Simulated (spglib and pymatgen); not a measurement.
**RbCrCoF6 structure problem**

Space group Imma (No. 74); a = 7.361 Å, b = 7.401 Å, c = 10.501 Å, α = 90.00°, β = 90.00°, γ = 90.00°

```tsv
atom	site	symmetry	x	y	z
Rb	4e	mm2	0.0000	0.2500	0.1214
Cr	4b	2/m..	0.0000	0.0000	0.5000
Co	4d	.2/m.	0.2500	0.2500	0.7500
F	4e	mm2	0.0000	0.2500	0.4345
F	4e	mm2	0.0000	0.7500	0.1726
F	16j	1	0.1918	0.0448	0.6230
```

Question: Treat the ions as point charges Rb +1, Cr +3, Co +2, F -1: what are the Madelung potentials and the lattice sum per formula unit?

Answer: Ewald energy -107.91 eV per RbCrCoF6 (-10412 kJ/mol). Potentials: Rb (4e) -9.04 V, Cr (4b) -29.31 V, Co (4d) -22.06 V, F (4e at 0.000, 0.250, 0.435) 14.54 V, F (4e at 0.000, 0.750, 0.173) 10.32 V, F (16j) 12.47 V (zero of potential: the cell average). This is the point-charge term alone, without repulsion, polarisation or covalency.

The structure is the DFT-relaxed one (GGA, GGA+U or r2SCAN) of Materials Project entry mp-1219598. By spglib and pymatgen, symprec 0.01 Å.
